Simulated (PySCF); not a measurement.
Gas-phase reaction: 3 GaHCl₂ ⇌ 2 GaCl + GaH₃ + 2 Cl₂

Computed with PySCF and rigid-rotor harmonic-oscillator thermochemistry at 1 bar. † marks an energy on the PBE0/def2-TZVP geometry and frequencies; other levels use their own. MP2 freezes the core. All species are closed-shell singlets. Ga: all electrons, no relativistic terms. GaHCl₂, GaH₃: computed as isolated molecules; such fragments, hydroxides, amides, oligomers or adducts are transient or little studied in the gas. MP2 isn't extrapolated to the basis-set limit.

PBE/def2-SVP gives ΔH°(298 K) = 794 kJ.

Problem. What do PBE0/def2-QZVP†, LDA/def2-TZVP†, MP2/def2-SVP† give?

Solution. PBE0/def2-QZVP†: 791 kJ; LDA/def2-TZVP†: 810 kJ; MP2/def2-SVP†: 940 kJ. For scale, ΔH°(298 K) is 794 kJ at this level, 790 kJ at ωB97M-V/def2-TZVP†, and runs from 671 to 940 kJ over the 20 levels computed († marks an energy on the PBE0/def2-TZVP geometry).
